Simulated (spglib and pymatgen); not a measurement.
# Li2Sc(PO4)2: a form to analyse

This cell was written in a non-standard basis with a shifted origin.

```yaml
crystal:
  lattice:
    - [5.69667, 0.07224, 5.11985]
    - [2.92036, 6.75192, -12.10934]
    - [1.62904, 4.68094, -0.53130]
  atoms:
    - { symbol: Li, position: [0.92939, 0.84984, 0.30183] }
    - { symbol: Li, position: [0.18861, 0.60906, 0.28339] }
    - { symbol: Li, position: [0.52093, 0.10906, 0.56691] }
    - { symbol: Li, position: [0.26171, 0.34984, 0.58535] }
    - { symbol: O, position: [0.81551, 0.42166, 0.66924] }
    - { symbol: O, position: [0.22011, 0.03602, 0.62231] }
    - { symbol: O, position: [0.51923, 0.92166, 0.93066] }
    - { symbol: O, position: [0.37885, 0.80490, 0.63862] }
    - { symbol: O, position: [0.72795, 0.65400, 0.44042] }
    - { symbol: O, position: [0.23021, 0.92288, 0.24643] }
    - { symbol: O, position: [0.10697, 0.42288, 0.34859] }
    - { symbol: O, position: [0.34335, 0.53602, 0.52015] }
    - { symbol: O, position: [0.09536, 0.65980, 0.56822] }
    - { symbol: O, position: [0.35496, 0.29910, 0.30052] }
    - { symbol: O, position: [0.71566, 0.15980, 0.07912] }
    - { symbol: O, position: [0.07147, 0.15400, 0.23012] }
    - { symbol: O, position: [0.63481, 0.53724, 0.19950] }
    - { symbol: O, position: [0.73466, 0.79910, 0.78962] }
    - { symbol: O, position: [0.72237, 0.30490, 0.42832] }
    - { symbol: O, position: [0.93109, 0.03724, 0.93808] }
    - { symbol: P, position: [0.14685, 0.13511, 0.51581] }
    - { symbol: P, position: [0.61479, 0.63511, 0.23029] }
    - { symbol: P, position: [0.30347, 0.82379, 0.35293] }
    - { symbol: P, position: [0.83553, 0.32379, 0.63845] }
    - { symbol: Sc, position: [0.72516, 0.97945, 0.43437] }
    - { symbol: Sc, position: [0.72516, 0.47945, 0.93437] }
```

Q: What is the symmetry of this crystal? Give space group, standard cell and sites.

A: Monoclinic, point group 2/m, Pearson symbol mP26; the primitive cell holds 26 atoms. Sites, in one of the equivalent choices of origin:

Space group P2₁/c (No. 14); a = 4.985 Å, b = 8.384 Å, c = 8.350 Å, α = γ = 90.00°, β = 115.55°

```tsv
atom	site	symmetry	x	y	z
Li	4e	1	0.4421	0.3704	0.3338
Sc	2d	-1	0.5000	0.0000	0.5000
P	4e	1	0.1588	0.6557	0.2660
O	4e	1	0.1834	0.1745	0.3282
O	4e	1	0.6844	0.3196	0.1899
O	4e	1	0.2674	0.5578	0.1481
O	4e	1	0.7605	0.0566	0.0616
```

The structure is the DFT-relaxed one (GGA, GGA+U or r2SCAN) of Materials Project entry mp-1193287. Analysis: spglib and pymatgen, 0.01 Å.
